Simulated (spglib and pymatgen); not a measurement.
**Ba$_{2}$YFeO$_{5}$ structure problem**

Input:

```
CELL_PARAMETERS angstrom
      7.93724     0.00000     0.00000
      0.00000     6.18056     0.00000
     -7.48618     0.00000    12.77592
ATOMIC_POSITIONS crystal
  Ba 0.13760 0.76330 0.65400
  Ba 0.86240 0.23670 0.34600
  Ba 0.86240 0.26330 0.84600
  Ba 0.13760 0.73670 0.15400
  Ba 0.61090 0.75080 0.61880
  Ba 0.38910 0.24920 0.38120
  Ba 0.38910 0.25080 0.88120
  Ba 0.61090 0.74920 0.11880
  Y  0.63950 0.75060 0.37050
  Y  0.36050 0.24940 0.62950
  Y  0.36050 0.25060 0.12950
  Y  0.63950 0.74940 0.87050
  Fe 0.15840 0.73530 0.41630
  Fe 0.84160 0.26470 0.58370
  Fe 0.84160 0.23530 0.08370
  Fe 0.15840 0.76470 0.91630
  O  0.34520 0.75410 0.37090
  O  0.65480 0.24590 0.62910
  O  0.65480 0.25410 0.12910
  O  0.34520 0.74590 0.87090
  O  0.88690 0.72430 0.82140
  O  0.11310 0.27570 0.17860
  O  0.11310 0.22430 0.67860
  O  0.88690 0.77570 0.32140
  O  0.47010 0.54420 0.72760
  O  0.52990 0.45580 0.27240
  O  0.52990 0.04420 0.77240
  O  0.47010 0.95580 0.22760
  O  0.24660 0.55080 0.02440
  O  0.75340 0.44920 0.97560
  O  0.75340 0.05080 0.47560
  O  0.24660 0.94920 0.52440
  O  0.20440 0.04700 0.97860
  O  0.79560 0.95300 0.02140
  O  0.79560 0.54700 0.52140
  O  0.20440 0.45300 0.47860
```

### Question
Find the space group, the conventional cell and the occupied Wyckoff positions.

### Answer
Monoclinic, point group 2/m, Pearson symbol mP36; the primitive cell holds 36 atoms. Sites, in one of the equivalent choices of origin:

Space group P2₁/c (No. 14); a = 7.937 Å, b = 6.181 Å, c = 14.808 Å, α = 90.00°, β = 120.37°, γ = 90.00°

```csv
atom,site,symmetry,x,y,z
Ba,4e,1,0.1376,0.7367,0.1540
Ba,4e,1,0.3891,0.2492,0.3812
Y,4e,1,0.3605,0.2506,0.1295
Fe,4e,1,0.8416,0.2353,0.0837
O,4e,1,0.6548,0.2541,0.1291
O,4e,1,0.1131,0.2757,0.1786
O,4e,1,0.5299,0.4558,0.2724
O,4e,1,0.2466,0.5508,0.0244
O,4e,1,0.2044,0.4530,0.4786
```

Coordinates from mp-1204162 of the Materials Project (computed, not measured). Analysis: spglib and pymatgen, 0.01 Å.
